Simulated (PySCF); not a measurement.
SMILES Bc1ccc(C(F)(F)F)s1 (GFN2-xTB optimised geometry):

```
14

B     -1.409    -2.233    -0.001
C     -0.456    -1.040     0.000
C      0.924    -1.040     0.000
C      1.505     0.232     0.000
C      0.557     1.224     0.000
C      0.809     2.690     0.000
F      2.120     2.972    -0.015
F      0.273     3.312    -1.066
F      0.299     3.306     1.082
S     -1.043     0.602     0.000
H     -0.962    -3.312    -0.002
H     -2.563    -2.058     0.000
H      1.497    -1.950     0.000
H      2.563     0.426     0.000
```

Computed with PySCF with B3LYP/def2-TZVP.

**Question.** What are the frontier orbital energies and the dipole moment?

**Answer.** HOMO-2 -9.52 eV, HOMO-1 -7.85 eV, HOMO -7.74 eV, LUMO -2.80 eV, LUMO+1 -0.70 eV; dipole moment 1.98 D.

On the same geometry PBE/def2-TZVP (PySCF) gives HOMO-2 -8.23 eV, HOMO-1 -7.06 eV, HOMO -6.96 eV, LUMO -3.44 eV, LUMO+1 -1.45 eV; dipole moment 1.72 D.

Meta-Löwdin charges at B3LYP/def2-TZVP: B1 -0.05, C2 -0.19, C3 -0.09, C4 -0.13, C5 -0.17, C6 0.79, F7 -0.27, F8 -0.27, F9 -0.28, S10 0.35, H11 0.02, H12 0.01, H13 0.14, H14 0.14.
